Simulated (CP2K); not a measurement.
CP2K 2026.2, DFT, PBE, Gaussian and plane waves, DZVP-MOLOPT bases, GTH-PBE potentials: GeTe4Pb3, atoms displaced (from the phase in space group 123, mp-1224448) (GeTe4Pb3), 8 atoms. Basis and mesh were picked for this test and aren't claimed converged.

```json
{
  "cell": "4.56, 4.56, 12.92 Å; 90, 90, 90°",
  "distance_to_the_nearest_atom": "3.08 to 3.20 Å",
  "task": "scf",
  "basis": "Ge=DZVP-MOLOPT-SR-GTH-q4 Te=DZVP-MOLOPT-SR-GTH-q6 Pb=DZVP-MOLOPT-SR-GTH-q4",
  "GLOBAL/RUN_TYPE": "ENERGY_FORCE",
  "GLOBAL/PRINT_LEVEL": "LOW",
  "QS/METHOD": "GPW",
  "QS/EPS_DEFAULT": "1e-12",
  "MGRID/CUTOFF": "280 Ry",
  "SCF/SCF_GUESS": "ATOMIC",
  "SCF/EPS_SCF": "1e-06",
  "SCF/MAX_SCF": "150",
  "SCF/DIAGONALIZATION/ALGORITHM": "STANDARD",
  "SCF/MIXING/METHOD": "BROYDEN_MIXING",
  "SCF/MIXING/ALPHA": "0.4",
  "SCF/MIXING/NBUFFER": "8",
  "SCF/ADDED_MOS": "6",
  "SCF/SMEAR/METHOD": "FERMI_DIRAC",
  "SCF/SMEAR/ELECTRONIC_TEMPERATURE": "[K] 300",
  "KPOINTS/SCHEME": "MONKHORST-PACK 4 4 1",
  "KPOINTS/GAMMA_CENTERED": "T",
  "GLOBAL/PREFERRED_DIAG_LIBRARY": "ELPA (default)",
  "SCF/MIXING/BETA": "0.5 (default)",
  "MGRID/NGRIDS": "4 (default)",
  "basis_functions": "104"
}
```

```xyz
8
Lattice="4.5638 0.0000 0.0000 0.0000 4.5638 0.0000 0.0000 0.0000 12.9166" Properties=species:S:1:pos:R:3 pbc="T T T"
Ge     0.0335     0.0066    12.8823
Te     0.0076     0.0085     3.0779
Te     0.0338     0.0308     9.8057
Te     2.2488     2.3096     0.0012
Te     2.2788     2.2741     6.4454
Pb     2.2270     2.2910     9.7181
Pb     2.2809     2.2566     3.1810
Pb     0.0120     0.0226     6.4307
```

Yardstick: the run with MGRID/REL_CUTOFF = 60 Ry, which is not proven converged either. One run each, on a shared machine, so no times are given.

Measured:

```
setting                   energy against the reference  difference in forces (largest component)
------------------------  ----------------------------  ----------------------------------------
MGRID/REL_CUTOFF = 50 Ry          under 0.001 meV/atom                               0.018 meV/Å
MGRID/REL_CUTOFF = 40 Ry              −0.0038 meV/atom                                0.17 meV/Å
MGRID/REL_CUTOFF = 20 Ry                 −1.1 meV/atom                                  68 meV/Å
```

Predict the row for MGRID/REL_CUTOFF = 30 Ry.

energy against the reference: −0.050 meV/atom; difference in forces (largest component): 4.6 meV/Å. Total energies are compared; such shifts often cancel in part in energy differences.
